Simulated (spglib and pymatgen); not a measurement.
Simulated powder pattern, Cu Kα, λ = 1.54184 Å (kinematic, ideal powder, no thermal factors, no anomalous dispersion; the 14 strongest lines at most, above 1 %, up to 2θ = 90°):

```csv
2θ (°),I/Imax (%)
13.40,85
23.06,12
27.00,47
30.05,46
34.26,100
41.86,18
44.97,41
47.14,13
52.51,51
53.24,27
55.04,15
65.48,13
76.03,19
88.65,24
```

Q: Pick the candidate that matches the pattern.
A. K(PRu)2, I4/mmm (No. 139), a = b = 4.0231 Å, c = 12.4936 Å, α = β = γ = 90.00°
B. Rb(PRu)2, I4/mmm (No. 139), a = b = 4.0316 Å, c = 13.2118 Å, α = β = γ = 90.00°
C. PRuS, P2₁/c (No. 14), a = 5.7440 Å, b = 5.7721 Å, c = 5.8111 Å, α = γ = 90.00°, β = 110.60°
D. RbRuF6, R-3m, hexagonal axes (No. 166), a = b = 7.6842 Å, c = 7.5512 Å, α = β = 90.00°, γ = 120.00°

A: B, Rb(PRu)2, I4/mmm (No. 139), a = b = 4.0316 Å, c = 13.2118 Å, α = β = γ = 90.00°

Other candidates: PRuS, DFT-relaxed, Materials Project mp-1095584; RbRuF6, DFT-relaxed, Materials Project mp-8014; K(PRu)2, DFT-relaxed, Materials Project mp-1207022.

Structure: Materials Project mp-1206858, relaxed with DFT. Worked out with spglib and pymatgen to 0.01 Å.
